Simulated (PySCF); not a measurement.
Gas-phase reaction: 4 Ga(CH₃)₃.NH₃ = 4 GaH₃.NH₃ + 3 C₄H₈ (isobutene)

Method: PySCF energies plus ideal-gas RRHO corrections (1 bar). † marks an energy on the PBE0/def2-TZVP geometry and frequencies; other levels use their own. MP2 freezes the core. 6-31G* has spherical d functions here. All species are closed-shell singlets. B3LYP is the form with VWN-RPA correlation. Ga: all electrons, no relativistic terms. Adducts (Ga(CH₃)₃.NH₃, GaH₃.NH₃) have no counterpoise correction, and HF, PBE, BLYP, B3LYP and PBE0 lack dispersion. GaH₃.NH₃: computed as isolated molecules; such fragments, hydroxides, amides, oligomers or adducts are transient or little studied in the gas. MP2 isn't extrapolated to the basis-set limit.

```
level               ΔH°(298 K), kJ
------------------  --------------
B3LYP/6-31G*                   371
HF/def2-TZVP†                    …
MP2/def2-TZVPP†                584
PBE/def2-SVP                   405
PBE/def2-TZVP†                   …
PBE0/def2-SVP†                   …
r2SCAN/def2-TZVP†              486
LDA/def2-TZVP†                   …
ωB97M-V/def2-TZVP†             488
```

### Question
Fill in the missing entries.

### Answer

- HF/def2-TZVP†, ΔH°(298 K), kJ: 328
- PBE/def2-TZVP†, ΔH°(298 K), kJ: 455
- PBE0/def2-SVP†, ΔH°(298 K), kJ: 441
- LDA/def2-TZVP†, ΔH°(298 K), kJ: 498
